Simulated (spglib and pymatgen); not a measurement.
**TiZnH12(OF)6: one structure**

A powder of TiZnH12(OF)6 is trigonal.

Simulated powder pattern, Cu Kα, λ = 1.54184 Å (kinematic, ideal powder, no thermal factors, no anomalous dispersion; the 18 strongest lines at most, above 1 %, up to 2θ = 90°):

```json
[
 {"2θ (°)": "18.37", "I/Imax (%)": "100"},
 {"2θ (°)": "20.48", "I/Imax (%)": "63"},
 {"2θ (°)": "27.64", "I/Imax (%)": "13"},
 {"2θ (°)": "29.59", "I/Imax (%)": "26"},
 {"2θ (°)": "32.32", "I/Imax (%)": "8.1"},
 {"2θ (°)": "33.39", "I/Imax (%)": "33"},
 {"2θ (°)": "39.85", "I/Imax (%)": "5.6"},
 {"2θ (°)": "41.65", "I/Imax (%)": "8.6"},
 {"2θ (°)": "42.86", "I/Imax (%)": "6.3"},
 {"2θ (°)": "45.87", "I/Imax (%)": "23"},
 {"2θ (°)": "46.19", "I/Imax (%)": "13"},
 {"2θ (°)": "46.99", "I/Imax (%)": "8.2"},
 {"2θ (°)": "48.26", "I/Imax (%)": "5.7"},
 {"2θ (°)": "49.96", "I/Imax (%)": "13"},
 {"2θ (°)": "50.87", "I/Imax (%)": "8.2"},
 {"2θ (°)": "53.53", "I/Imax (%)": "16"},
 {"2θ (°)": "60.50", "I/Imax (%)": "8.6"},
 {"2θ (°)": "67.13", "I/Imax (%)": "7.9"}
]
```

Q: Assign Miller indices and find the cell.

A: Centring R, a = 9.6606 Å, b = 9.6606 Å, c = 10.1425 Å, α = 90.00°, β = 90.00°, γ = 120.00°. Lines: 18.37° (1 1 -2 0), 20.48° (0 1 -1 2), 27.64° (2 0 -2 2), 29.59° (2 1 -3 1)+(3 -1 -2 1), 32.32° (1 1 -2 3)+(2 -1 -1 3), 33.39° (1 2 -3 2)+(3 -2 -1 2), 39.85° (1 3 -4 1)+(4 -3 -1 1), 41.65° (0 2 -2 4), 42.86° (4 -1 -3 2)+(3 1 -4 2), 45.87° (3 -1 -2 4)+(2 1 -3 4), 46.19° (2 2 -4 3)+(4 -2 -2 3), 46.99° (0 4 -4 2), 48.26° (3 2 -5 1)+(5 -2 -3 1), 49.96° (1 4 -5 0)+(4 1 -5 0), 50.87° (5 -3 -2 2)+(2 3 -5 2), 53.53° (4 -3 -1 4)+(1 3 -4 4), 60.50° (5 -2 -3 4)+(3 2 -5 4), 67.13° (6 0 -6 0). The structure behind the pattern has space group R-3, hexagonal axes (No. 148); the lines alone need not fix it.

Coordinates from mp-685281 of the Materials Project (computed, not measured). By spglib and pymatgen, symprec 0.01 Å.
